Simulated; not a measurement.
ZrS2 structure problem

```yaml
crystal:
  lattice:
    - [1.78774, 1.03215, 7.07876]
    - [-1.78774, 1.03215, 7.07876]
    - [0.00000, -2.06430, 7.07876]
  atoms:
    - { symbol: Zr, position: [0.00000, 0.00000, 0.00000] }
    - { symbol: S, position: [0.25933, 0.25933, 0.25933] }
    - { symbol: S, position: [0.40737, 0.40737, 0.40737] }
```

Q: Compute the reciprocal basis b1, b2, b3 (a_i·b_j = 2π δ_ij).

A: rows in 1/Å:
```
 1.7573   1.0146   0.2959
-1.7573   1.0146   0.2959
 0.0000  -2.0292   0.2959
```

Zone volume 3.165 Å⁻³.

Q: Reduce the Γ-centred 11×11×11 Monkhorst–Pack mesh by symmetry and time reversal: how many points are left?

A: 146 of 1331.

Relaxed structure: PBE, not spin-polarised, no dispersion term. These elements were put into this structure type; it need not be a real phase. By spglib and pymatgen, symprec 0.01 Å.
